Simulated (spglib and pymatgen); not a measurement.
Simulated powder pattern, Fe Kα, λ = 1.93735 Å (kinematic, ideal powder, no thermal factors, no anomalous dispersion; the 14 strongest lines at most, above 1 %, up to 2θ = 90°):

| 2θ (°) | I/Imax (%) |
|---|---|
| 24.92 | 100 |
| 25.13 | 32 |
| 28.91 | 71 |
| 41.21 | 41 |
| 41.48 | 45 |
| 48.76 | 13 |
| 48.88 | 20 |
| 49.11 | 19 |
| 59.90 | 20 |
| 65.71 | 12 |
| 67.67 | 12 |
| 75.30 | 15 |
| 75.85 | 11 |
| 80.85 | 11 |

Which structure gives this pattern?
A) Tb3OsO7, Cmcm (No. 63), a = 10.5244 Å, b = 7.3246 Å, c = 7.3788 Å, α = β = γ = 90.00°
B) Na3OsO5, P3₁21 (No. 152), a = b = 5.5045 Å, c = 13.3601 Å, α = β = 90.00°, γ = 120.00°
C) Rb(OsO3)2, Fd-3m, origin choice 1 (No. 227), a = b = c = 10.1520 Å, α = β = γ = 90.00°
D) Na4(NiO2)5, P-1 (No. 2), a = 5.1060 Å, b = 6.2386 Å, c = 6.8242 Å, α = 109.79°, β = 96.37°, γ = 106.11°

B, Na3OsO5, P3₁21 (No. 152), a = b = 5.5045 Å, c = 13.3601 Å, α = β = 90.00°, γ = 120.00°

Other candidates: Na4(NiO2)5, DFT-relaxed, Materials Project mp-753301; Tb3OsO7, DFT-relaxed, Materials Project mp-1191300; Rb(OsO3)2, DFT-relaxed, Materials Project mp-5050.

Structure: Materials Project mp-555476, relaxed with DFT. (spglib and pymatgen; tolerance 0.01 Å.)
